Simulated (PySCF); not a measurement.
Gas-phase reaction: SiF2(OH)2 + 3 H → H3SiOH + OH + F2

Method: PySCF energies plus ideal-gas RRHO corrections (1 bar). † marks an energy on the PBE0/def2-TZVP geometry and frequencies; other levels use their own. 6-31G* has spherical d functions here. Open shells (unrestricted): H (multiplicity 2), OH (multiplicity 2); the rest are closed-shell singlets. Spin-orbit splitting is ignored; it lowers the true energy and changes the entropy of OH. SiF2(OH)2, H3SiOH: computed as isolated molecules; such fragments, hydroxides, amides, oligomers or adducts are transient or little studied in the gas.

HF/6-31G* gives ΔH°(298 K) = 634 kJ.

Task: What do ωB97M-V/def2-TZVP†, ωB97X-V/def2-TZVP†, PBE0/def2-TZVP give?

Result: ωB97M-V/def2-TZVP†: 571 kJ; ωB97X-V/def2-TZVP†: 558 kJ; PBE0/def2-TZVP: 567 kJ. For scale, ΔH°(298 K) is 634 kJ at this level, 571 kJ at ωB97M-V/def2-TZVP†, and runs from 336 to 669 kJ over the 20 levels computed († marks an energy on the PBE0/def2-TZVP geometry).
